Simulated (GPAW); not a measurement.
**Screening of a field by Nb2NO2 MXene monolayer**

Wanted: the out-of-plane polarisability of Nb2NO2 MXene monolayer.

Program: GPAW 26.7.0. Level of theory: GPAW, PAW setups; layer in a repeated cell with vacuum, relaxation of atoms and in-plane cell, in the first sound run; inputs show where later runs differ. Results are calculated unless marked as measured.

Most raw output is cut from this account.

### Step 1. Starting point

The cell holds 5 atoms: 2 O, 2 Nb and 1 N. Its edges and angles: a = 3.079 Å, b = 3.079 Å, c = 18.798 Å, α = 90.0°, β = 90.0°, γ = 120.0°. Vacuum lies along c.

### Step 2. Relaxation

The atoms are relaxed first, since the surface dipole, and with it the work function, follows the positions of the outer layers.

Input file run.py:

```python
import json
import numpy as np
from ase import Atoms
from ase.filters import FrechetCellFilter
from ase.optimize import BFGS
from gpaw import GPAW, PW

slab = Atoms(
    ['O', 'Nb', 'N', 'Nb', 'O'],
    positions=[
        [-0.00000, 1.77771, 7.00000],
        [1.53954, 0.88885, 8.18417],
        [0.00000, 0.00000, 9.39909],
        [-0.00000, 1.77771, 10.61401],
        [1.53954, 0.88885, 11.79818]],
    cell=[[3.07908, 0.0, 0.0], [-1.53954, 2.66656, 0.0], [0.0, 0.0, 18.7982]],
    pbc=[True, True, True])

slab.calc = GPAW(mode=PW(600), xc='PBE', kpts={'size': (12, 12, 1), 'gamma': True},
                 occupations={'name': 'fermi-dirac', 'width': 0.05}, nbands='160%',
                 convergence={'density': 1e-05}, maxiter=200,
                 symmetry={'tolerance': 1e-3}, txt='slab.txt')
result = {}
# The in-plane cell is free; stress needs a cell that repeats along all three vectors
path = []
opt = BFGS(FrechetCellFilter(slab, mask=[1, 1, 0, 0, 0, 1]), maxstep=0.2)
opt.attach(lambda: path.append((slab.get_potential_energy(), slab.positions.tolist(), slab.get_forces().tolist())))
result['relaxed'] = bool(opt.run(fmax=0.02, steps=45))
result['path'] = path
result['cell'] = slab.cell.tolist()
print('in-plane lattice', slab.cell.cellpar().round(4)[[0, 1, 5]])
energy = slab.get_potential_energy()
fermi = slab.calc.get_fermi_level()
v = slab.calc.get_electrostatic_potential().mean((0, 1)) - fermi
n = slab.calc.get_pseudo_density().mean((0, 1))
L = slab.cell[2, 2]
z = np.arange(len(v)) * L / len(v)
low, high = slab.positions[:, 2].min(), slab.positions[:, 2].max()
below, above = np.interp([low - 4.8, high + 4.8], z, v)
slopes = [np.interp(x, z, np.gradient(v, z)) for x in (low - 4.8, high + 4.8)]
eps = np.array([[slab.calc.get_eigenvalues(k, s) for k in range(len(slab.calc.get_ibz_k_points()))]
                for s in range(slab.calc.get_number_of_spins())]) - fermi
top, bottom = eps[eps < 0].max(), eps[eps > 0].min()
dipole = slab.get_dipole_moment()[2]
print(f'energy {energy:.4f} eV, Fermi level {fermi:.4f} eV, dipole {dipole:.5f} e A')
print(f'potential 4.8 A off the faces, from the Fermi level: lower {below:.4f} eV, upper {above:.4f} eV')
print(f'slope of the potential there: lower {slopes[0]:.5f}, upper {slopes[1]:.5f} eV/A')
print(f'nearest levels on the mesh: {top:.4f} and {bottom:.4f} eV')
print('magnetic moment', round(slab.get_magnetic_moment(), 3))
result.update(energy=energy, fermi=fermi, dipole=dipole, below=below, above=above, slopes=slopes, edges=[top, bottom],
              z=z.tolist(), v=v.tolist(), n=n.tolist(), positions=slab.positions.tolist(),
              forces=slab.get_forces(apply_constraint=False).tolist(), moments=slab.get_magnetic_moments().tolist())
json.dump(result, open('result.json', 'w'))
```

The run is started by

```
OMP_NUM_THREADS=1 OPENBLAS_NUM_THREADS=1 python run.py
```

Wall time 13 min (1 thread of Arm Neoverse V1, shared host); peak memory 0.45 GiB.

This step gave:

```
dipole along the normal                    : -2.95e-4 e·Å
levels nearest the Fermi level on the mesh : -0.009062, 0.01730 eV from the Fermi level
```

Table of electrostatic potential energy of an electron (without an applied field's), less the Fermi level, planar mean by z:

```tsv
z (Å)	electrostatic potential energy of an electron (without an applied field's), less the Fermi level, planar mean (eV)
0	5.64
1	5.64
2	5.64
3	5.64
4	5.64
5	5.63
6	5.18
7	-9.66
8	-23.2
9	-10.1
10	-12.0
11	-17.6
12	-3.18
13	5.42
14	5.64
15	5.64
16	5.64
17	5.64
18	5.64
```

Pseudo valence density, planar mean against z:

```tsv
z (Å)	pseudo valence density, planar mean (e/Å³)
0.00	0
0.52	0
1.04	0
1.57	0
2.09	0
2.44	0
2.96	0
3.48	5.4e-6
4.00	2.8e-5
4.53	1.6e-4
5.05	0.00102
5.57	0.00675
6.09	0.0484
6.61	0.351
6.96	0.833
7.48	0.793
8.01	1.30
8.53	0.993
9.05	0.705
9.57	0.766
10.10	0.742
10.62	1.47
11.14	0.799
11.66	0.944
12.01	0.595
12.53	0.0952
13.05	0.0130
13.58	0.00192
14.10	3.0e-4
14.62	5.1e-5
15.14	9.0e-6
15.67	2.0e-6
16.19	0
16.54	0
17.06	0
17.58	0
18.10	0
18.62	0
```

The relaxation lowered the energy of the cell by 0.159 eV (energies extrapolated to zero smearing; the optimiser's log prints free energies). The largest force left on a free atom is 0.0013 eV/Å.

### Step 3. Plane waves, PBE

The work function is the vacuum plateau of the electrostatic potential less the Fermi level; a dipole layer lets the two faces have plateaus of their own.

This step: GPAW, PAW setups; slab in vacuum (GPAW 26.7.0).

The cell differs from the one that the last finished run ended in (c 18.798 → 18.587 Å).

run.py, as its differences from that of step 2:

```diff
@@ -3,4 +3,2 @@
 from ase import Atoms
-from ase.filters import FrechetCellFilter
-from ase.optimize import BFGS
 from gpaw import GPAW, PW
@@ -10,23 +8,16 @@
     positions=[
-        [-0.00000, 1.77771, 7.00000],
-        [1.53954, 0.88885, 8.18417],
-        [0.00000, 0.00000, 9.39909],
-        [-0.00000, 1.77771, 10.61401],
-        [1.53954, 0.88885, 11.79818]],
-    cell=[[3.07908, 0.0, 0.0], [-1.53954, 2.66656, 0.0], [0.0, 0.0, 18.7982]],
-    pbc=[True, True, True])
+        [-0.00000, 1.78490, 7.00000],
+        [1.54577, 0.89244, 8.08384],
+        [-0.00000, 0.00000, 9.29350],
+        [-0.00000, 1.78490, 10.50316],
+        [1.54577, 0.89244, 11.58699]],
+    cell=[[3.09153, 0.0, 0.0], [-1.54577, 2.67734, 0.0], [0.0, 0.0, 18.587]],
+    pbc=[True, True, False])
 
-slab.calc = GPAW(mode=PW(600), xc='PBE', kpts={'size': (12, 12, 1), 'gamma': True},
+slab.calc = GPAW(mode=PW(500), xc='PBE', kpts={'size': (12, 12, 1), 'gamma': True},
                  occupations={'name': 'fermi-dirac', 'width': 0.05}, nbands='160%',
                  convergence={'density': 1e-05}, maxiter=200,
+                 poissonsolver={'dipolelayer': 'xy'},
                  symmetry={'tolerance': 1e-3}, txt='slab.txt')
 result = {}
-# The in-plane cell is free; stress needs a cell that repeats along all three vectors
-path = []
-opt = BFGS(FrechetCellFilter(slab, mask=[1, 1, 0, 0, 0, 1]), maxstep=0.2)
-opt.attach(lambda: path.append((slab.get_potential_energy(), slab.positions.tolist(), slab.get_forces().tolist())))
-result['relaxed'] = bool(opt.run(fmax=0.02, steps=45))
-result['path'] = path
-result['cell'] = slab.cell.tolist()
-print('in-plane lattice', slab.cell.cellpar().round(4)[[0, 1, 5]])
 energy = slab.get_potential_energy()
```

Run time: 51 s. Hardware: 1 thread; peak memory 0.23 GiB.

Numbers from this step:

```
dipole along the normal                    : -4.71e-5 e·Å
levels nearest the Fermi level on the mesh : -0.009905, 0.01548 eV from the Fermi level
upper work function                        : 5.643 eV
lower work function                        : 5.642 eV
```

Table of electrostatic potential energy of an electron (without an applied field's), less the Fermi level, planar mean by z:

```tsv
z (Å)	electrostatic potential energy of an electron (without an applied field's), less the Fermi level, planar mean (eV)
0.0	5.64
0.5	5.64
1.0	5.64
1.5	5.64
2.0	5.64
2.5	5.64
3.0	5.64
3.5	5.64
4.0	5.64
4.5	5.63
5.0	5.62
5.5	5.53
6.0	4.97
6.5	1.25
7.0	-11.8
7.5	-12.8
8.0	-24.9
8.5	-16.9
9.0	-10.8
9.5	-12.3
10.0	-14.5
10.5	-25.3
11.0	-14.7
11.5	-12.3
12.0	-0.397
12.5	4.71
13.0	5.49
13.5	5.61
14.0	5.63
14.5	5.64
15.0	5.64
15.5	5.64
16.0	5.64
16.5	5.64
17.0	5.64
17.5	5.64
18.0	5.64
```

The pseudo valence density, planar mean oscillates, so the rows of the table below give means over windows of 1.16 Å about each position, cut where the curve ends. Its maxima inside the range that stand out by 2 % of the span (Å: e/Å³): 7.0: 0.925, 8.1: 1.45, 9.3: 0.780, 10.5: 1.45, 11.6: 0.925. Its minima: 7.6: 0.797, 8.7: 0.670, 9.9: 0.670, 11.0: 0.797.

Pseudo valence density, planar mean against z; means over each step:

z (Å), pseudo valence density, planar mean (e/Å³) and a bar:
```
     4.06       0.00 
     5.22       0.01 
     6.38       0.33 ##########
     7.54       1.01 ##############################
     8.70       0.88 ##########################
     9.86       0.87 ##########################
    11.02       1.02 ##############################
    12.18       0.35 ##########
    13.34       0.01 
    14.50       0.00
```

Force by atom:

```tsv
atom	x (eV/Å)	y (eV/Å)	z (eV/Å)	size
O1	0.0000	0.0000	-0.0803	0.0803
Nb2	0.0000	0.0000	-0.0108	0.0108
N3	0.0000	0.0000	0.0000	0.0000
Nb4	0.0000	0.0000	0.0108	0.0108
O5	0.0000	0.0000	0.0803	0.0803
```

The potential is flat to 2.4e-4 eV/Å where it is read, so the vacuum is wide enough.

### Step 4. In a field

A uniform field along the normal polarises the slab; the atoms stay fixed, so this is the electronic response alone.

run.py, as its differences from that of step 3:

```diff
@@ -4,2 +4,3 @@
 from gpaw import GPAW, PW
+from gpaw.external import ConstantElectricField
 
@@ -20,2 +21,3 @@
                  poissonsolver={'dipolelayer': 'xy'},
+                 external=ConstantElectricField(-0.2, [0, 0, 1]),
                  symmetry={'tolerance': 1e-3}, txt='slab.txt')
```

It took 3.1 min on 1 thread; peak memory 0.46 GiB.

Numbers from this step:

```
dipole along the normal                                         : -0.05121 e·Å
levels nearest the Fermi level on the mesh                      : -0.009931, 0.01546 eV from the Fermi level
potential below the slab, the applied field's own ramp left out : 5.084 eV from the Fermi level
potential above the slab, the applied field's own ramp left out : 6.203 eV from the Fermi level
```

Electrostatic potential energy of an electron (without an applied field's), less the Fermi level, planar mean against z:

```tsv
z (Å)	electrostatic potential energy of an electron (without an applied field's), less the Fermi level, planar mean (eV)
0	5.64
1	5.08
2	5.08
3	5.08
4	5.08
5	5.06
6	4.43
7	-12.3
8	-25.1
9	-10.9
10	-14.4
11	-14.4
12	0.0924
13	6.04
14	6.19
15	6.20
16	6.20
17	6.20
18	6.20
```

Force by atom:

```tsv
atom	x (eV/Å)	y (eV/Å)	z (eV/Å)	size
O1	-0.002	0.001	-0.012	0.013
Nb2	0.000	0.000	-0.080	0.080
N3	0.000	0.000	-0.001	0.001
Nb4	0.000	0.000	-0.058	0.058
O5	0.002	-0.001	0.150	0.150
```

The dipole is now -0.0512 e Å, against -4.7e-5 in the run without a field.

### Step 5. In a field

run.py, as its differences from that of step 4:

```diff
@@ -21,3 +21,3 @@
                  poissonsolver={'dipolelayer': 'xy'},
-                 external=ConstantElectricField(-0.2, [0, 0, 1]),
+                 external=ConstantElectricField(-0.1, [0, 0, 1]),
                  symmetry={'tolerance': 1e-3}, txt='slab.txt')
```

Run time: 3 min. Hardware: 1 thread; peak memory 0.46 GiB.

Numbers from this step:

| Item | Value |
| --- | --- |
| dipole along the normal | -0.02561 e·Å |
| levels nearest the Fermi level on the mesh | -0.009919, 0.01546 eV from the Fermi level |
| potential below the slab, the applied field's own ramp left out | 5.363 eV from the Fermi level |
| potential above the slab, the applied field's own ramp left out | 5.922 eV from the Fermi level |

Table of electrostatic potential energy of an electron (without an applied field's), less the Fermi level, planar mean by z:

z (Å), electrostatic potential energy of an electron (without an applied field's), less the Fermi level, planar mean (eV) and a bar from the least value:
```
        0        5.6 ##############################
        1        5.4 #############################
        2        5.4 #############################
        3        5.4 #############################
        4        5.4 #############################
        5        5.3 #############################
        6        4.7 #############################
        7      -12.0 #############
        8      -25.0 
        9      -10.8 ##############
       10      -14.4 ##########
       11      -14.5 ##########
       12       -0.2 ########################
       13        5.8 ##############################
       14        5.9 ##############################
       15        5.9 ##############################
       16        5.9 ##############################
       17        5.9 ##############################
       18        5.9 ##############################
```

Force by atom:

```tsv
atom	x (eV/Å)	y (eV/Å)	z (eV/Å)	size
O1	-0.002	0.001	-0.046	0.046
Nb2	0.000	0.000	-0.045	0.045
N3	0.000	0.000	0.000	0.000
Nb4	0.000	0.000	-0.023	0.023
O5	0.002	-0.001	0.114	0.114
```

The dipole is now -0.0256 e Å, against -4.7e-5 in the run without a field.

### Step 6. Field on

run.py, as its differences from that of step 5:

```diff
@@ -21,3 +21,3 @@
                  poissonsolver={'dipolelayer': 'xy'},
-                 external=ConstantElectricField(-0.1, [0, 0, 1]),
+                 external=ConstantElectricField(-0.05, [0, 0, 1]),
                  symmetry={'tolerance': 1e-3}, txt='slab.txt')
```

The job ended after 3 min (1 thread; peak memory 0.46 GiB).

### Step 7. In a field

run.py, as its differences from that of step 6:

```diff
@@ -21,3 +21,3 @@
                  poissonsolver={'dipolelayer': 'xy'},
-                 external=ConstantElectricField(-0.05, [0, 0, 1]),
+                 external=ConstantElectricField(0.05, [0, 0, 1]),
                  symmetry={'tolerance': 1e-3}, txt='slab.txt')
```

The job ended after 3 min (1 thread; peak memory 0.46 GiB).

### Step 8. In a field

run.py, as its differences from that of step 7:

```diff
@@ -21,3 +21,3 @@
                  poissonsolver={'dipolelayer': 'xy'},
-                 external=ConstantElectricField(0.05, [0, 0, 1]),
+                 external=ConstantElectricField(0.1, [0, 0, 1]),
                  symmetry={'tolerance': 1e-3}, txt='slab.txt')
```

Run time: 3 min. Hardware: 1 thread; peak memory 0.46 GiB.

The electrostatic potential energy of an electron (without an applied field's), less the Fermi level, planar mean by z:

z (Å), electrostatic potential energy of an electron (without an applied field's), less the Fermi level, planar mean (eV) and a bar from the least value:
```
        0        5.6 ##############################
        1        5.9 ##############################
        2        5.9 ##############################
        3        5.9 ##############################
        4        5.9 ##############################
        5        5.9 ##############################
        6        5.2 #############################
        7      -11.6 #############
        8      -24.7 
        9      -10.8 ##############
       10      -14.6 ##########
       11      -14.9 ##########
       12       -0.6 ########################
       13        5.2 #############################
       14        5.4 #############################
       15        5.4 #############################
       16        5.4 #############################
       17        5.4 #############################
       18        5.4 #############################
```

The dipole is now 0.0256 e Å, against -4.7e-5 in the run without a field.

### Step 9. In a field

run.py, as its differences from that of step 8:

```diff
@@ -21,3 +21,3 @@
                  poissonsolver={'dipolelayer': 'xy'},
-                 external=ConstantElectricField(0.1, [0, 0, 1]),
+                 external=ConstantElectricField(0.2, [0, 0, 1]),
                  symmetry={'tolerance': 1e-3}, txt='slab.txt')
```

Run time: 3.1 min. Hardware: 1 thread; peak memory 0.46 GiB.

The electrostatic potential energy of an electron (without an applied field's), less the Fermi level, planar mean by z:

z (Å), electrostatic potential energy of an electron (without an applied field's), less the Fermi level, planar mean (eV) and a bar from the least value:
```
      0.0        5.6 #############################
      0.5        6.2 ##############################
      1.0        6.2 ##############################
      1.5        6.2 ##############################
      2.0        6.2 ##############################
      2.5        6.2 ##############################
      3.0        6.2 ##############################
      3.5        6.2 ##############################
      4.0        6.2 ##############################
      4.5        6.2 ##############################
      5.0        6.2 ##############################
      5.5        6.1 ##############################
      6.0        5.5 #############################
      6.5        1.8 ##########################
      7.0      -11.4 #############
      7.5      -12.5 ############
      8.0      -24.6 #
      8.5      -16.8 ########
      9.0      -10.8 ##############
      9.5      -12.3 ############
     10.0      -14.7 ##########
     10.5      -25.6 
     11.0      -15.0 ##########
     11.5      -12.7 ############
     12.0       -0.9 #######################
     12.5        4.2 ############################
     13.0        4.9 #############################
     13.5        5.1 #############################
     14.0        5.1 #############################
     14.5        5.1 #############################
     15.0        5.1 #############################
     15.5        5.1 #############################
     16.0        5.1 #############################
     16.5        5.1 #############################
     17.0        5.1 #############################
     17.5        5.1 #############################
     18.0        5.1 #############################
```

The dipole is now 0.0512 e Å, against -4.7e-5 in the run without a field.

### Step 10. Field on

run.py, as its differences from that of step 9:

```diff
@@ -21,3 +21,3 @@
                  poissonsolver={'dipolelayer': 'xy'},
-                 external=ConstantElectricField(0.2, [0, 0, 1]),
+                 external=ConstantElectricField(0.3, [0, 0, 1]),
                  symmetry={'tolerance': 1e-3}, txt='slab.txt')
```

Wall time 3.2 min (1 thread); peak memory 0.46 GiB.

The electrostatic potential energy of an electron (without an applied field's), less the Fermi level, planar mean by z:

```tsv
z (Å)	electrostatic potential energy of an electron (without an applied field's), less the Fermi level, planar mean (eV)
0	5.65
1	6.49
2	6.49
3	6.48
4	6.48
5	6.46
6	5.78
7	-11.2
8	-24.5
9	-10.7
10	-14.7
11	-15.2
12	-1.13
13	4.66
14	4.80
15	4.80
16	4.80
17	4.81
18	4.81
```

The dipole is now 0.0768 e Å, against -4.7e-5 in the run without a field.

### Step 11. The series

The members are put on one axis.

This step: induced dipole against applied field (GPAW 26.7.0).

The dipole along the normal by field:

```tsv
field (V/Å)	dipole along the normal (e·Å)
-0.200	-0.0512
-0.100	-0.0256
-0.050	-0.0128
0.000	-4.7e-5
0.050	0.0128
0.100	0.0256
0.200	0.0512
0.300	0.0768
```

### Step 12. Summary of results

```json
{
  "work function, both faces": "5.64 eV",
  "dipole along the normal": "-4.7e-5 e Å, near the numerical noise",
  "induced dipole per field": "0.256 e Å per V/Å",
  "out-of-plane polarisability per area, α/(ε0 A)": "5.60 Å"
}
```

In words: The field induces 0.256 e Å per V/Å, a polarisable thickness α/(ε0 A) of 5.60 Å beside 4.59 Å between the outermost nuclei. A perfect conductor would give the distance between its two image planes; a dielectric of thickness t gives t(1 - 1/ε). The induced dipole is linear in the field over this range. The cell holds an odd number of electrons, so without spin polarisation it must come out metallic and without a moment, whatever its true state. The layer's cell and atoms come from the relaxation; spin-orbit coupling and temperature are left out.

[Logs are printed without paths, hosts, clocks, repeated set-up lines and the standing remarks that a program may print on its own settings, such as how far it seeks lower states.]

[Hosts, paths, dates, database ids (printed as entryN), source tags and the programs' standing remarks are cut or masked in the printed files.]
